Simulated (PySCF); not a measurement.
Gas-phase reaction: 2 GaHCl2 → GaH2Cl + GaCl + 2 Cl

Energies from PySCF, thermal terms from the rigid-rotor harmonic-oscillator model, ideal gas at 1 bar. † marks an energy on the PBE0/def2-TZVP geometry and frequencies. MP2 and CCSD(T) freeze the core. Open shells (unrestricted): Cl (multiplicity 2, electronic degeneracy 6); the rest are closed-shell singlets. Spin-orbit splitting is ignored; it lowers the true energy and changes the entropy of Cl. Ga: all electrons, no relativistic terms. GaHCl2, GaH2Cl: computed as isolated molecules; such fragments, hydroxides, amides, oligomers or adducts are transient or little studied in the gas. MP2 isn't extrapolated to the basis-set limit; its ΔH°(298 K) is 647.1 kJ in def2-SVP and 679.2 kJ in def2-TZVPP. CCSD(T) isn't extrapolated to the basis-set limit; its ΔH°(298 K) is 605.6 kJ in def2-SVP and 633.0 kJ in def2-TZVPP. The harmonic model lacks anharmonicity and excited electronic states, which grow with temperature; levels with a mode under 35 cm⁻¹ are left out.

ΔH° and ΔS° at 298 K: CCSD(T)/def2-TZVPP† 633 kJ, 241 J/K; M06-2X/def2-TZVP† 663 kJ, 241 J/K; MP2/def2-SVP† 647 kJ, 241 J/K; PBE/def2-TZVP† 635 kJ, 241 J/K; LDA/def2-TZVP† 745 kJ, 241 J/K.

### Question
With the heat capacities included, give log10 K (1 bar) at 800, 1200, 1400, 2000, 2500 K from CCSD(T)/def2-TZVPP†, M06-2X/def2-TZVP†, MP2/def2-SVP†, PBE/def2-TZVP†, LDA/def2-TZVP†.

### Answer
| T (K) | CCSD(T)/def2-TZVPP† | M06-2X/def2-TZVP† | MP2/def2-SVP† | PBE/def2-TZVP† | LDA/def2-TZVP† |
|---|---|---|---|---|---|
| 800 | -28.8 | -30.7 | -29.7 | -28.9 | -36.1 |
| 1200 | -15.0 | -16.3 | -15.6 | -15.1 | -19.9 |
| 1400 | -11.1 | -12.2 | -11.6 | -11.2 | -15.3 |
| 2000 | -4.0 | -4.8 | -4.4 | -4.1 | -7.0 |
| 2500 | -0.8 | -1.4 | -1.1 | -0.8 | -3.1 |
